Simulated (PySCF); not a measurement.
Gas-phase reaction: BF3 + 2 O ⇌ BF + 2 FO

Method: PySCF energies plus ideal-gas RRHO corrections (1 bar). The comparison is the NASA 1993 polynomial table, which mixes measured and estimated data. † marks an energy on the PBE0/def2-TZVP geometry and frequencies; other levels use their own. Open shells (unrestricted): O (multiplicity 3), FO (multiplicity 2); the rest are closed-shell singlets. Spin-orbit splitting is ignored; it lowers the true energy and changes the entropy of O, FO. The table's entry may be an old estimate for BF, FO (not checked at source).

| level | ΔH°(298 K), kJ |
|---|---|
| table | 739.0 |
| HF/def2-TZVP† | … |
| M06-2X/def2-TZVP† | 779.7 |
| PBE/def2-TZVP† | 623.8 |
| PBE0/def2-SVP† | 759.9 |
| PBE0/def2-TZVP | … |
| r2SCAN/def2-TZVP† | … |
| ωB97M-V/def2-TZVP† | … |

**Question.** Some entries are withheld; supply them.

**Answer.** 
- HF/def2-TZVP†, ΔH°(298 K), kJ: 1058.2
- PBE0/def2-TZVP, ΔH°(298 K), kJ: 736.5
- r2SCAN/def2-TZVP†, ΔH°(298 K), kJ: 724.6
- ωB97M-V/def2-TZVP†, ΔH°(298 K), kJ: 725.7
